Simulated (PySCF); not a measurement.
Gas-phase reaction: 2 SiCl₂F₂ + SiH₄ + SiF₄ = 4 SiF₂ + 4 HCl

Method: PySCF energies (xtb for GFN2) plus ideal-gas RRHO corrections (1 bar). † marks an energy on the PBE0/def2-TZVP geometry and frequencies; other levels use their own. MP2 freezes the core. 6-31G* has spherical d functions here. All species are closed-shell singlets. B3LYP is the form with VWN-RPA correlation. MP2 isn't extrapolated to the basis-set limit; its ΔH°(298 K) is 960.4 kJ in def2-SVP and 1005.7 kJ in def2-TZVPP. The harmonic model lacks anharmonicity and excited electronic states, which grow with temperature; levels with a mode under 35 cm⁻¹ are left out.

ΔH° and ΔS° at 298 K: B3LYP/6-31G* 915 kJ, 640 J/K; GFN2-xTB 890 kJ, 606 J/K; M06-2X/def2-TZVP† 979 kJ, 640 J/K; MP2/def2-SVP† 960 kJ, 640 J/K; PBE/def2-SVP 891 kJ, 636 J/K.

Task: With the heat capacities included, give log10 K (1 bar) at 500, 1000, 1800, 2000, 2500 K from B3LYP/6-31G*, GFN2-xTB, M06-2X/def2-TZVP†, MP2/def2-SVP†, PBE/def2-SVP.

Result: 
| T (K) | B3LYP/6-31G* | GFN2-xTB | M06-2X/def2-TZVP† | MP2/def2-SVP† | PBE/def2-SVP |
|---|---|---|---|---|---|
| 500 | -62.2 | -61.4 | -68.8 | -66.9 | -59.9 |
| 1000 | -14.7 | -15.3 | -18.0 | -17.0 | -13.7 |
| 1800 | 5.8 | 4.5 | 3.9 | 4.5 | 6.1 |
| 2000 | 8.2 | 6.9 | 6.6 | 7.1 | 8.5 |
| 2500 | 12.6 | 11.1 | 11.3 | 11.7 | 12.8 |
